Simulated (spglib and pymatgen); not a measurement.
Total pair distribution g(r) of the ideal crystal, all pairs weighted alike, broadened by a Gaussian of σ = 0.08 Å:

| r (Å) | g(r) |
|---|---|
| 1.9 | 0.00 |
| 2.0 | 0.07 |
| 2.1 | 1.05 |
| 2.2 | 3.53 |
| 2.3 | 3.17 |
| 2.4 | 1.22 |
| 2.5 | 0.28 |
| 2.6 | 0.57 |
| 2.7 | 0.98 |
| 2.8 | 0.92 |
| 2.9 | 0.49 |
| 3.0 | 0.07 |
| 3.1 | 0.06 |
| 3.2 | 0.57 |
| 3.3 | 1.69 |
| 3.4 | 1.65 |
| 3.5 | 1.63 |
| 3.6 | 2.54 |
| 3.7 | 1.66 |
| 3.8 | 1.39 |
| 3.9 | 1.79 |
| 4.0 | 0.87 |
| 4.1 | 0.29 |
| 4.2 | 0.28 |
| 4.3 | 0.34 |
| 4.4 | 1.11 |
| 4.5 | 2.09 |
| 4.6 | 1.14 |
| 4.7 | 0.16 |
| 4.8 | 0.00 |
| 4.9 | 0.00 |
| 5.0 | 0.01 |
| 5.1 | 0.19 |
| 5.2 | 1.09 |
| 5.3 | 2.15 |
| 5.4 | 2.15 |
| 5.5 | 1.58 |
| 5.6 | 0.84 |
| 5.7 | 0.62 |
| 5.8 | 0.52 |
| 5.9 | 0.67 |
| 6.0 | 0.73 |

**Question.** Pick the candidate that matches the pair distribution.
(A) K2NaBiCl6, Fm-3m (No. 225), a = b = c = 10.8976 Å, α = β = γ = 90.00°
(B) LaBi2ClO4, P4/mmm (No. 123), a = b = 3.9889 Å, c = 9.3332 Å, α = β = γ = 90.00°
(C) Rb2NaBiCl6, Fm-3m (No. 225), a = b = c = 10.9520 Å, α = β = γ = 90.00°
(D) NaBi3(ClO2)2, Amm2 (No. 38), a = 5.5030 Å, b = 5.5115 Å, c = 12.1905 Å, α = β = γ = 90.00°

**Answer.** D, NaBi3(ClO2)2, Amm2 (No. 38), a = 5.5030 Å, b = 5.5115 Å, c = 12.1905 Å, α = β = γ = 90.00°

Other candidates: K2NaBiCl6, DFT-relaxed, Materials Project mp-1110896; LaBi2ClO4, DFT-relaxed, Materials Project mp-1205991; Rb2NaBiCl6, DFT-relaxed, Materials Project mp-989520.

Coordinates from mp-1220820 of the Materials Project (computed, not measured). Worked out with spglib and pymatgen to 0.01 Å.
